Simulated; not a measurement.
## How fast states decay through KLuO2

Wanted: the complex bands of KLuO2 across its gap.

Calculated with an electronic-structure code; PBE DFT, plane waves, PAW files, in the first sound run; inputs show where later runs differ.

**1. The structure**

The structure is trigonal, space group R-3m (No. 166). The conventional cell has a = 3.347 Å, b = 3.347 Å, c = 18.483 Å, α = 90.00°, β = 90.00°, γ = 120.00°. Nearest to K lie 6 O at 2.75 Å. Nearest to Lu lie 6 O at 2.23 Å. Nearest to O lie 3 Lu at 2.23 Å and 3 K at 2.75 Å. Farther neighbours and most contacts between anions are not listed.

**2. The bulk crystal and its band edges**

The energy window and the wavevectors of the next steps follow from the band edges, so these are searched first, off the mesh as well.

input.yaml reads:

```yaml
crystal:
  lattice:
    - [1.6737429982, 0.9663359706, 6.1610520484]
    - [-1.6737429982, 0.9663359706, 6.1610520484]
    - [0.0, -1.9326719411, 6.1610520484]
  atoms:
    - { symbol: K, position: [0.0, 0.0, 0.0] }
    - { symbol: Lu, position: [0.5, 0.5, 0.5] }
    - { symbol: O, position: [0.22733418, 0.22733418, 0.22733418] }
    - { symbol: O, position: [0.77266582, 0.77266582, 0.77266582] }
kpoints:
  mp_grid: { grid: [8, 8, 8] }
  band_path: { path: [VBM, CBM], npoints: 30 }
scf:
  occupations: { method: fixed }
hamiltonian:
  xc: pbe
output:
  eigenvalues: true
```

Run with:

```bash
> dft run input.yaml --threads 2 --pin off --max-ram 4096MiB --backend cpu --events-out ev --progress --plain --runs-dir out
```

Numbers of over 12 decimals in the logs are rounded to 6 here.

Log:

```text
basis.fft_grid_basis auto: the FFT boxes are laid along the combinations [[1, 0, -1], [0, 1, -1], [0, 0, 1]] of the cell's own vectors, 3.347, 3.347 and 6.457 Å long. The dense box has 24×24×45 points. Along the cell's own vectors, as sized, it would have 45×45×45, 3.52 times as many. Of the 12 symmetry operations that the crystal satisfies within crystal.symmetry.tolerance (time reversal apart; of a slab, those that [...]
Engine: dft, x86_64-unknown-linux-gnu
Pseudopotentials: kind: paw
Pseudopotential: K, paw, valence charge 9, recommended cutoff 420 eV (normal), K.paw
Pseudopotential: Lu, paw, valence charge 25, recommended cutoff 420 eV (normal), Lu.paw
Pseudopotential: O, paw, valence charge 6, recommended cutoff 420 eV (normal), O.paw
Functional definition: PBE
  parameter kappa = 0.804
  parameter beta = 0.066725
  exchange = pbe_x(kappa = kappa, mu = beta*pi^2/3)
  correlation = pbe_c(beta = beta)
Crystal: 4 atoms, lattice volume = 59.789 Å³
Basis set: ecut = 420 eV, 1197 PW (Γ), FFT grids on a1−a3, a2−a3, a3
Bands: 28, of which v1, the nominal top of the filled ones, is band 23 counted from 1 (22 counted from 0)
Symmetry: 12 space group operations
Space group: R-3m (ITA 166), of the structure as read, at distance tolerance 3.9e-5 Å
k-points: 65 of 512
Non-local potential: K, projectors of the file, l = 0: 3, l = 1: 2, l = 2: 2
Non-local potential: Lu, projectors of the file, l = 0: 3, l = 1: 2, l = 2: 2, l = 3: 3
Non-local potential: O, projectors of the file, l = 0: 2, l = 1: 2, l = 2: 1
PAW form: soft (Blöchl's): semilocal exchange-correlation on the pseudo side does not see the compensation charge
PAW one-centre angular grid: K, 110 points (default); XC on 64 Gauss nodes
PAW one-centre angular grid: Lu, 590 points (default); XC on 64 Gauss nodes
PAW one-centre angular grid: O, 110 points (default); XC on 64 Gauss nodes
Initial density: superposition of atomic densities (neutral atoms: chi_scale 0, normalization atom), corrected by the library's trained network
Initial wavefunctions: pseudopotential atomic-orbital guess
Functional: x = pbe(κ = 0.804, μ = 0.219515), c = pbe(β = 0.066725)
SCF iter   1: F=—  HF=-17410.999300 eV  |F-HF|=—  |Δ(HF+E_count)|=         —  Δρ=1.24e-3  dr2=4.62e-4  ethr=1.77e-3  ⟨swp⟩=5.8  Hψ=7749  notcnv=0  defer=172
preconditioner: auto → Resta (q_TF=auto, 2.612 Å⁻¹)  ε∞=5.2  [insulator: Δε(μ)=3.721 eV  Ē_g=15.453 eV  n_scr=22 (ndim 8)  ℏωp=31.9 eV  f_vac=0.065  ε∞_Penn≈5.2]
SCF iter   2: F=—  HF=-17410.996833 eV  |F-HF|=—  |Δ(HF+E_count)|=   2.47e-3  Δρ=5.69e-4  dr2=6.60e-5  ethr=1.01e-6  ⟨swp⟩=3.9  Hψ=6242  notcnv=0  defer=195
SCF iter   3: F=—  HF=-17410.996893 eV  |F-HF|=—  |Δ(HF+E_count)|=   5.97e-5  Δρ=3.44e-4  dr2=2.88e-5  ethr=1.44e-7  ⟨swp⟩=2.3  Hψ=3108  notcnv=0  defer=194
SCF iter   4: F=—  HF=-17410.996941 eV  |F-HF|=—  |Δ(HF+E_count)|=   4.82e-5  Δρ=1.24e-4  dr2=6.84e-6  ethr=6.26e-8  ⟨swp⟩=3.0  Hψ=3908  notcnv=0  defer=195
SCF iter   5: F=—  HF=-17410.996934 eV  |F-HF|=—  |Δ(HF+E_count)|=   7.44e-6  Δρ=5.11e-5  dr2=8.52e-7  ethr=1.49e-8  ⟨swp⟩=3.0  Hψ=4146  notcnv=0  defer=195
SCF iter   6: F=—  HF=-17410.996934 eV  |F-HF|=—  |Δ(HF+E_count)|=   4.20e-7  Δρ=2.57e-5  dr2=3.92e-7  ethr=1.85e-9  ⟨swp⟩=2.3  Hψ=3529  notcnv=0  defer=195
SCF iter   7: F=-17410.996934 eV  HF=-17410.996934 eV  |F-HF|=2.01e-9  |Δ(HF+E_count)|=   1.14e-7  Δρ=5.65e-6  dr2=2.08e-8  ethr=2.17e-10  ⟨swp⟩=10.5  Hψ=11662  notcnv=0
SCF 1 converged in 7 iterations: F = -17410.996934 eV  dr2 = 2.08e-8
  greatest PAW one-centre occupation: 0.998 electrons in one spin orbital (limit 2), on the Lu atom at site 1 (counted from 0), in its partial waves of l = 0
NSCF: frozen V_eff on 32 k-points
NSCF: frozen V_eff on 32 k-points
[...]
SCF converged after 7 iterations
Free energy (F): -17410.996934 eV
Harris-Foulkes:  -17410.996934 eV  (|F-HF|=2.01e-9)
Internal energy: -17410.996934 eV  (E = F + TS)
E sigma→0 (E₀):  -17410.996934 eV
Fermi energy:    9.999813 eV
--- Per-component energies (eV) ---
  E_band       = -31.972644
  E_kinetic    = 1030.440193
  E_local      = -9187.583078  (includes V_loc(G=0)·N_el)
  E_nonlocal   = 685.445839
  E_hartree    = 3902.824195
  E_xc         = -505.550921
  E_vxc        = -617.660532  (∫ρ·V_xc dr)
  E_paw        = -8472.494975  (= ΣΔE_a)
  E_vpaw       = 251.740591  (= ΣTr[D̂ρ^β])
  E_aug_tail   = 0.004867  (compensation charges beyond the density's cutoff)
  E_ewald      = -4864.083055
  E_smearing   = -0.000000  (= −TS)
  E_closure    = -0.000000  (closes the sum)
  Σ components = -17410.996934   (vs F -17410.996934, Δ=0.00e0)
--- Band table (eV; the first three rows and the last of 65) ---
  k-point 0: bands = [... 19 lower, 8.3429, 9.8029, 9.9998, 9.9998, 13.7301, 15.7707, 16.3772, 16.3772, ... 1 higher]
  k-point 1: bands = [... 19 lower, 8.3808, 9.4963, 9.7936, 9.8469, 14.3351, 15.9091, 16.3673, 16.7489, ... 1 higher]
  k-point 2: bands = [... 19 lower, 8.4540, 8.8240, 9.5592, 9.7275, 15.2339, 15.5091, 16.8363, 17.3858, ... 1 higher]
  k-point 64: bands = [... 19 lower, 8.3429, 9.3114, 9.9297, 9.9297, 14.8661, 15.4255, 16.5959, 16.5959, ... 1 higher]
```

Run time: 14 s. Hardware: 2 threads of AMD EPYC 7R43, shared host; peak memory 0.43 GiB; 18 s of CPU time.

The column dr2 measures how far the density is from self-consistency, as an energy; F and HF (Harris–Foulkes) agree once it is small.

This step gave:

```
free energy         : -17410.9969 eV
Fermi energy        : 10.000 eV
gap on the k-mesh   : 3.730 eV
gap on path         : 3.730 eV, by band count; negative where bands overlap
direct gap on path  : 3.730 eV
edge places on path : 0, 0 1/A along the path
```

Levels at VBM (eV): -3.35, -2.41, -2.41, -2.19, -2.18, -2.18, -1.82, -1.76, -1.76, -1.66, -0.20, 0.00, 0.00, 3.73, 5.77, 6.38, 6.38, 7.66.

The searched edges give 3.73 eV, as on the mesh.

**3. Decaying states in the gap, plane (101)**

This step: PBE DFT, plane waves, PAW files; complex bands by layer matching along the plane's normal.

The same crystal is laid in a cell whose first two vectors span the (101) plane (indices of the standard conventional cell, whose axes can be ordered otherwise than in the bulk input). At fixed energy and wavevector in the plane the solver finds all kz, real and complex. A few wavevectors are listed, (0, 0) and (0.5, 0) in units of the plane's reciprocal vectors; the slowest state needn't be among them.

input.yaml reads:

```yaml
crystal:
  lattice:
    - [3.3474859964, 0.0, 0.0]
    - [1.6737429982, 6.2363745519, 0.0]
    - [1.6737429982, 0.4492058007, 2.8639938932]
  atoms:
    - { symbol: K, position: [0.0, 0.0, 0.0] }
    - { symbol: Lu, position: [0.5, 0.5, 0.5] }
    - { symbol: O, position: [0.22733418, 0.31799746, 0.22733418] }
    - { symbol: O, position: [0.77266582, 0.68200254, 0.77266582] }
kpoints:
  mp_grid: { grid: [8, 8, 8] }
scf:
  occupations: { method: fixed }
hamiltonian:
  xc: pbe
output:
  eigenvalues: true
  transmission:
    leads: [[0, 0]]
    kpoints: [[0.0, 0.0], [0.5, 0.0]]
    e_range: [-1.0, 4.73]
    de: 0.14
```

Log:

```text
[...]
Crystal: 4 atoms, lattice volume = 59.789 Å³
Basis set: ecut = 420 eV, 1197 PW (Γ)
Bands: 28, of which v1, the nominal top of the filled ones, is band 23 counted from 1 (22 counted from 0)
Symmetry: 12 space group operations
[...]
k-points: 65 of 512
[...]
SCF iter   1: F=—  HF=-17410.999163 eV  |F-HF|=—  |Δ(HF+E_count)|=         —  Δρ=1.25e-3  dr2=4.70e-4  ethr=1.77e-3  ⟨swp⟩=5.7  Hψ=7751  notcnv=0  defer=170
[...]
SCF iter   7: F=-17410.996934 eV  HF=-17410.996934 eV  |F-HF|=3.18e-9  |Δ(HF+E_count)|=   1.08e-7  Δρ=5.86e-6  dr2=2.11e-8  ethr=2.17e-10  ⟨swp⟩=10.4  Hψ=11554  notcnv=0
SCF 1 converged in 7 iterations: F = -17410.996934 eV  dr2 = 2.11e-8
[...]
transmission: 6 of 12 steps passed
transmission: 12 of 12 steps passed
SCF converged after 7 iterations
Free energy (F): -17410.996934 eV
[...]
Internal energy: -17410.996934 eV  (E = F + TS)
E sigma→0 (E₀):  -17410.996934 eV
Fermi energy:    9.999816 eV
[...]
--- Band table (eV; the first three rows and the last of 65) ---
  k-point 0: bands = [... 19 lower, 8.3429, 9.8029, 9.9998, 9.9998, 13.7301, 15.7707, 16.3772, 16.3772, ... 1 higher]
  k-point 1: bands = [... 19 lower, 8.3808, 9.4963, 9.7936, 9.8469, 14.3351, 15.9091, 16.3673, 16.7489, ... 1 higher]
  k-point 2: bands = [... 19 lower, 8.4540, 8.8240, 9.5592, 9.7275, 15.2339, 15.5091, 16.8363, 17.3858, ... 1 higher]
  k-point 64: bands = [... 19 lower, 8.5056, 8.7412, 8.8440, 9.2328, 15.0010, 16.6412, 17.0783, 17.9350, ... 1 higher]
--- Transmission ---
  basis      : 185 plane waves across, 6 finite elements along
  points     : 2, as listed
  energies   : 41 from -1.000000 to 4.600000 eV about the Fermi level, 0.140000 eV apart; the leads are filled to 1.865143 eV, and channels, transmission and decay are at 1.800000 eV
  crystal 0  : K1O2Lu1, at the sites [0, 0], period 2.8640 Å: whole cells are its period
    offset         : up to 0.0000 Å between an atom of the period and one for which it stands
    channels       : 0.000000e0 a spin
    conductance    : none, the energies end too early or step too widely for 300 K: set another output.transmission.e_range or a lower de, or, where they end at an eighth of basis.ecutwfc, a higher one
    slowest decay  : 0.3042 /Å at (0.0000, 0.0000)
```

Elapsed: 60 s, on 2 threads; peak memory 0.54 GiB; 58 s of CPU time.

This step gave:

* level to which the leads are filled: 1.865 eV from the Fermi level
* decay constant at the filling level, zone centre: 0.3042 Å⁻¹
* decay constant at the filling level, slowest listed point: 0.3042 Å⁻¹

K parallel (0, 0); values up to 1.5 1/Å, a degenerate pair printed once or twice; energies at which all values exceed this have no row. Im kz of the slowest decaying states against energy, zero at the highest filled level on the SCF mesh:

```tsv
energy (eV)	decay 1 (Å⁻¹)	decay 2 (Å⁻¹)	decay 3 (Å⁻¹)	decay 4 (Å⁻¹)
-1.00	0.227	0.371	0.561	0.946
-0.58	0.398	0.512	0.940	1.11
-0.16	0.285	0.323	0.569	0.638
-0.02	0.363	0.465	0.613	0.703
0.26	0.165	0.313	0.442	0.551
0.54	0.223	0.420	0.491	0.589
0.96	0.272	0.511	0.542	0.616
1.38	0.296	0.562	0.579	0.623
1.80	0.304	0.593	0.605	0.616
2.22	0.298	0.600	0.608	0.613
2.64	0.276	0.576	0.609	0.612
3.06	0.234	0.546	0.600	0.606
3.34	0.188	0.523	0.591	0.597
3.76	0.484	0.575	0.577	0.623
4.18	0.439	0.543	0.548	0.560
4.60	0.386	0.393	0.510	0.551
```

K parallel (0.5, 0); values up to 1.5 1/Å, a degenerate pair printed once or twice; energies at which all values exceed this have no row. Table of Im kz of the slowest decaying states by energy, zero at the highest filled level on the SCF mesh:

```tsv
energy (eV)	decay 1 (Å⁻¹)	decay 2 (Å⁻¹)	decay 3 (Å⁻¹)	decay 4 (Å⁻¹)
-1.00	0.216	0.353	0.714	0.847
-0.72	0.0954	0.215	0.794	0.822
-0.58	0.811	0.823	0.978	1.15
-0.30	0.168	0.233	0.244	0.325
-0.16	0.222	0.291	0.323	0.368
-0.02	0.259	0.329	0.379	0.400
0.12	0.289	0.360	0.417	0.425
0.40	0.333	0.410	0.463	0.465
0.54	0.350	0.430	0.478	0.481
0.82	0.376	0.465	0.501	0.502
0.96	0.386	0.479	0.509	0.510
1.24	0.400	0.506	0.517	0.524
1.52	0.407	0.521	0.531	0.535
1.66	0.407	0.522	0.539	0.547
1.94	0.401	0.524	0.545	0.569
2.08	0.394	0.525	0.547	0.563
2.36	0.375	0.526	0.549	0.550
2.64	0.347	0.528	0.534	0.549
2.78	0.330	0.524	0.528	0.549
3.06	0.286	0.503	0.528	0.546
3.20	0.259	0.490	0.528	0.544
3.48	0.185	0.462	0.526	0.539
3.76	0.428	0.522	0.532	0.882
3.90	0.408	0.519	0.528	0.871
4.18	0.361	0.513	0.520	0.846
4.32	0.332	0.509	0.515	0.833
4.60	0.258	0.498	0.505	0.804
```

At the listed wavevectors the last open channel is at -0.02 eV and the next at +3.76 eV on the grid. At +1.80 eV, the grid energy nearest the filling level (the middle of the gap on the SCF mesh), the slowest state at the listed wavevectors decays with κ = 0.304 Å⁻¹, its amplitude falling by e over 3.3 Å. Through 1 nm of this crystal that state's transmission falls by exp(−2 × 0.304 Å⁻¹ × 10 Å) = 0.0023.

**4. Decay over the two-dimensional zone**

The listed points could miss the slowest state, so one energy near mid-gap is solved on a mesh of 14×8.

Changes to input.yaml since step 3:

```diff
@@ -18,6 +18,2 @@
   eigenvalues: true
-  transmission:
-    leads: [[0, 0]]
-    kpoints: [[0.0, 0.0], [0.5, 0.0]]
-    e_range: [-1.0, 4.73]
-    de: 0.14
+  transmission: { leads: [[0, 0]], kmesh: [14, 8], e_range: [1.87, 1.88], de: 0.05 }
```

Log:

```text
[...]
Crystal: 4 atoms, lattice volume = 59.789 Å³
Basis set: ecut = 420 eV, 1197 PW (Γ)
Bands: 28, of which v1, the nominal top of the filled ones, is band 23 counted from 1 (22 counted from 0)
Symmetry: 12 space group operations
[...]
k-points: 65 of 512
[...]
SCF iter   1: F=—  HF=-17410.999163 eV  |F-HF|=—  |Δ(HF+E_count)|=         —  Δρ=1.25e-3  dr2=4.70e-4  ethr=1.77e-3  ⟨swp⟩=5.7  Hψ=7751  notcnv=0  defer=170
[...]
SCF iter   7: F=-17410.996934 eV  HF=-17410.996934 eV  |F-HF|=3.18e-9  |Δ(HF+E_count)|=   1.08e-7  Δρ=5.86e-6  dr2=2.11e-8  ethr=2.17e-10  ⟨swp⟩=10.4  Hψ=11554  notcnv=0
SCF 1 converged in 7 iterations: F = -17410.996934 eV  dr2 = 2.11e-8
[...]
transmission: 32 of 232 steps passed
transmission: 48 of 232 steps passed
[...]
transmission: 232 of 232 steps passed
SCF converged after 7 iterations
Free energy (F): -17410.996934 eV
[...]
Internal energy: -17410.996934 eV  (E = F + TS)
E sigma→0 (E₀):  -17410.996934 eV
Fermi energy:    9.999816 eV
[...]
--- Band table (eV; the first three rows and the last of 65) ---
  k-point 0: bands = [... 19 lower, 8.3429, 9.8029, 9.9998, 9.9998, 13.7301, 15.7707, 16.3772, 16.3772, ... 1 higher]
  k-point 1: bands = [... 19 lower, 8.3808, 9.4963, 9.7936, 9.8469, 14.3351, 15.9091, 16.3673, 16.7489, ... 1 higher]
  k-point 2: bands = [... 19 lower, 8.4540, 8.8240, 9.5592, 9.7275, 15.2339, 15.5091, 16.8363, 17.3858, ... 1 higher]
  k-point 64: bands = [... 19 lower, 8.5056, 8.7412, 8.8440, 9.2328, 15.0010, 16.6412, 17.0783, 17.9350, ... 1 higher]
--- Transmission ---
  basis      : 185 plane waves across, 4 finite elements along
  points     : 58, standing for a mesh of 14 x 8
  energies   : 1 from 1.870000 to 1.870000 eV about the Fermi level; the leads are filled to 1.865143 eV, and channels, transmission and decay are at 1.870000 eV
  crystal 0  : K1O2Lu1, at the sites [0, 0], period 2.8640 Å: whole cells are its period
[...]
channels       : 0.000000e0 a spin
    conductance    : none, crystal 0 has no channel at the energies, or these end too early or step too widely for 300 K: set another output.transmission.e_range or a lower de, or, where they end at an eighth of basis.ecutwfc, a higher one
    slowest decay  : 0.3042 /Å at (0.0000, 0.0000)
```

It took 69 s on 2 threads; peak memory 0.56 GiB; 98 s of CPU time.

This step gave:

```yaml
least_decay_constant_on_the_mesh: 0.3042 Å⁻¹
```

Slowest decay constant (1/Å; 0 where a channel is open) over k1 and k2. At 1.8700 eV from the Fermi level.

Values, 8 rows by 14 columns:
```
0.411 0.412 0.421 0.428 0.447 0.474 0.486 0.427 0.460 0.430 0.418 0.453 0.451 0.425
0.436 0.417 0.422 0.427 0.422 0.435 0.430 0.375 0.391 0.413 0.439 0.487 0.494 0.458
0.411 0.409 0.430 0.444 0.421 0.414 0.368 0.324 0.347 0.437 0.484 0.510 0.502 0.441
0.403 0.417 0.456 0.477 0.451 0.429 0.339 0.304 0.339 0.429 0.451 0.477 0.456 0.417
0.411 0.441 0.502 0.510 0.484 0.437 0.347 0.324 0.368 0.414 0.421 0.444 0.430 0.409
0.436 0.458 0.494 0.487 0.439 0.413 0.391 0.375 0.430 0.435 0.422 0.427 0.422 0.417
0.411 0.425 0.451 0.453 0.418 0.430 0.460 0.427 0.486 0.474 0.447 0.428 0.421 0.412
0.403 0.410 0.428 0.429 0.427 0.469 0.492 0.447 0.492 0.469 0.427 0.429 0.428 0.410
```
Columns: k1 (b1) from -0.5 to 0.429; rows upwards: k2 (b2) from -0.5 to 0.375.

The least value on the mesh is 0.304 Å⁻¹ at +1.87 eV. At that energy the listed points give about 0.304 Å⁻¹ by interpolation, so the mesh holds no clearly slower state.

(Part 1 of 2 ends here.)

[Logs are printed without paths, hosts, clocks, repeated set-up lines and the standing remarks that a program may print on its own settings, such as how far it seeks lower states.]

[Hosts, paths, dates, database ids (printed as entryN), source tags and the programs' standing remarks are cut or masked in the printed files.]
